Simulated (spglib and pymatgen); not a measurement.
# Ti₂O: one structure

Ti$_{2}$O: trigonal, a = 2.9541 Å, b = 2.9541 Å, c = 4.8223 Å, α = 90.00°, β = 90.00°, γ = 120.00°.

**Question.** Compute d for (-1 3 0) and (3 1 -1) and their interplanar angle.

**Answer.** d(-1 3 0) = 0.967 Å, d(3 1 -1) = 0.702 Å, angle between normals 65.5°; both lie in the zone [-3 -1 -10].

**Question.** Compute d for (321) and (322) and their interplanar angle.

**Answer.** d(321) = 0.583 Å, d(322) = 0.570 Å, angle between normals 6.7°; both lie in the zone [2 -3 0].

**Question.** Compute d for (-1 0 1) and (322) and their interplanar angle.

**Answer.** d(-1 0 1) = 2.260 Å, d(322) = 0.570 Å, angle between normals 132.6°; both lie in the zone [-2 5 -2].

Structure: Materials Project mp-1215, relaxed with DFT. (spglib and pymatgen; tolerance 0.01 Å.)
